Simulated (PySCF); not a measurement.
Te(Cl)(SeH) (ClHSeTe), SMILES Cl[Te][SeH].

Coordinates come from a PBE0-D3(BJ)/def2-SVP optimisation. The def2 effective core potentials stand for the cores of Te; spin–orbit coupling is left out. One conformer was computed; it need not be the lowest.

All values below come from PBE0-D3(BJ)/def2-SVP (PySCF).

Frequencies are harmonic and unscaled.

```json
[
 {"mode": "1", "ν (cm⁻¹)": "101", "IR (km/mol)": "1.3", "Raman (Å⁴/amu)": "6.5", "depolarisation": "0.65", "moving atoms (share of kinetic energy)": "Cl 56 %, Se 25 %, Te 18 %"},
 {"mode": "2", "ν (cm⁻¹)": "256", "IR (km/mol)": "6.5", "Raman (Å⁴/amu)": "7.7", "depolarisation": "0.26", "moving atoms (share of kinetic energy)": "Se 61 %, Te 39 %"},
 {"mode": "3", "ν (cm⁻¹)": "326", "IR (km/mol)": "9.5", "Raman (Å⁴/amu)": "11.1", "depolarisation": "0.75", "moving atoms (share of kinetic energy)": "H 97 %"},
 {"mode": "4", "ν (cm⁻¹)": "356", "IR (km/mol)": "35.0", "Raman (Å⁴/amu)": "18.8", "depolarisation": "0.25", "moving atoms (share of kinetic energy)": "Cl 78 %, Te 22 %"},
 {"mode": "5", "ν (cm⁻¹)": "706", "IR (km/mol)": "6.4", "Raman (Å⁴/amu)": "29.6", "depolarisation": "0.49", "moving atoms (share of kinetic energy)": "H 99 %"},
 {"mode": "6", "ν (cm⁻¹)": "2416", "IR (km/mol)": "7.6", "Raman (Å⁴/amu)": "199.8", "depolarisation": "0.27", "moving atoms (share of kinetic energy)": "H 99 %"}
]
```
